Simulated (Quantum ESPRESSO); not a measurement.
## Convergence series on TiSi2 (Cmcm, 6 atoms in the cell)

```xyz
6
Lattice="1.7738 -6.7924 0.0000 1.7738 6.7924 0.0000 0.0000 0.0000 3.5826" Properties=species:S:1:pos:R:3 pbc="T T T"
Ti     1.7738    -5.3915     2.6870
Ti     1.7738     5.3915     0.8957
Si     1.7738    -0.7913     2.6870
Si     1.7738     0.7913     0.8957
Si     1.7738     3.4004     2.6870
Si     1.7738    -3.4004     0.8957
```

Computed with LDA (PW92), PseudoDojo standard norm-conserving (LDA) pseudopotentials (plane waves; Quantum ESPRESSO 7.5).

The starting cell comes from a database of computed structures (which also holds hypothetical and non-ambient phases and stackings), without a prior relaxation at this level. Its lattice was rescaled by a random factor within 2.5 % of one. Spin polarisation is off. In the base run, with a pressure of about -7 GPa the cell is away from its equilibrium volume at this level. Without a gap this mesh is coarse (it stands for a supercell whose shortest vector is 18 Å).

Held fixed: ecutwfc = 85 Ry; occupations = smearing; smearing = gaussian; degauss = 0.0073499 Ry; potentials = {Ti: Ti.upf, Si: Si.upf}; conv_thr = 1e-10 Ry; mixing_beta = 0.7.

ΔF is the free energy per atom less that of the last row (automatic 6 6 5 0 0 0).

The series runs over K_POINTS = automatic 1 1 1 0 0 0; automatic 2 2 2 0 0 0; automatic 3 3 2 0 0 0; automatic 3 3 3 0 0 0; automatic 4 4 4 0 0 0; automatic 5 5 4 0 0 0; automatic 5 5 5 0 0 0; automatic 6 6 5 0 0 0.

Q: From which setting on does the energy stay within 5 meV/atom of the last one?

A: From K_POINTS = automatic 4 4 4 0 0 0 on; the one before it is off by 30 meV/atom.

Q: From which setting on does the largest force stay within 0.01 eV/Å of the last one?

A: From K_POINTS = automatic 5 5 5 0 0 0 on; the one before it is off by 0.012 eV/Å. Only the last setting checks this, so the series should go further.

```tsv
K_POINTS	ΔF (meV/atom)	pressure (GPa)	largest force (eV/Å)	k-points	plane waves	rough core time (s)
automatic 1 1 1 0 0 0	2040.4	11.61	4.127	1	7667	20
automatic 2 2 2 0 0 0	217.9	-6.86	0.605	6	7736	60
automatic 3 3 2 0 0 0	120.2	-7.03	0.437	8	7736	40
automatic 3 3 3 0 0 0	29.9	-6.65	0.452	8	7738	40
automatic 4 4 4 0 0 0	1.31	-7.54	0.148	21	7736	200
automatic 5 5 4 0 0 0	0.00	-7.51	0.094	27	7736	200
automatic 5 5 5 0 0 0	0.20	-7.43	0.075	27	7736	200
automatic 6 6 5 0 0 0	0.00	-7.46	0.082	39	7739	400
```
